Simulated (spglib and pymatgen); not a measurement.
The cell below is in an arbitrary setting: basis, origin, orientation and order of atoms are not standard.

```xyz
28
Lattice="8.6682 6.6410 -11.8080 0.0000 6.6410 0.0000 0.0000 6.6410 11.8080" Properties=species:S:1:pos:R:3 pbc="T T T"
Cs     3.1889     6.3349     2.4937
Cs     7.5230    12.9759    -1.3913
Cs     1.7798     3.0144     0.0520
Cs     0.2123     3.0144     4.5126
Cs     1.6214    12.9759     6.9544
Cs     5.9555     6.3349    -5.8520
Cs     6.1139    16.2965     1.0504
Cs     4.5464     9.6554    -3.4103
O      8.6316    11.5061   -10.0762
O      8.6316     7.8048   -10.0762
O      4.2607     6.3349    -3.1747
O      3.4746     9.6554     2.7293
O      7.7719    14.8266    -4.1722
O      7.8087    16.2965    -1.6269
O      6.1808    12.9759     2.5476
O      7.7719    11.1253    -4.1722
O      4.2975     7.8048    -0.6294
O      3.4378    11.1253     5.2746
O      1.5546     9.6554     8.4515
O      4.2975    11.5061    -0.6294
O      3.4378    14.8266     5.2746
O      1.8467     6.3349    -1.4452
O      8.5948    12.9759    -7.5309
O      5.8887     9.6554    -7.3492
Re     3.6468     6.3349    -1.4635
Re     8.4226    16.2965    -3.3381
Re     4.0885     9.6554     4.4405
Re     7.9809    12.9759    -9.2421
```

Question: What is the symmetry of this crystal? Give space group, standard cell and sites.

Answer: Orthorhombic, point group mmm, Pearson symbol oP28; the primitive cell holds 28 atoms. Sites, in one of the equivalent choices of origin:

Space group Pnma (No. 62); a = 8.6682 Å, b = 6.6410 Å, c = 11.8080 Å, α = β = γ = 90.00°

```json
[
 {"atom": "Cs", "site": "4c", "symmetry": ".m.", "x": "0.4909", "y": "0.2500", "z": "0.2923"},
 {"atom": "Cs", "site": "4c", "symmetry": ".m.", "x": "0.1717", "y": "0.2500", "z": "0.5855"},
 {"atom": "Re", "site": "4c", "symmetry": ".m.", "x": "0.2245", "y": "0.2500", "z": "0.9206"},
 {"atom": "O", "site": "8d", "symmetry": "1", "x": "0.2004", "y": "0.5287", "z": "0.3500"},
 {"atom": "O", "site": "4c", "symmetry": ".m.", "x": "0.0169", "y": "0.2500", "z": "0.9191"},
 {"atom": "O", "site": "4c", "symmetry": ".m.", "x": "0.2953", "y": "0.2500", "z": "0.0655"}
]
```

Structure: Materials Project mp-1096938, relaxed with DFT. Analysis: spglib and pymatgen, 0.01 Å.
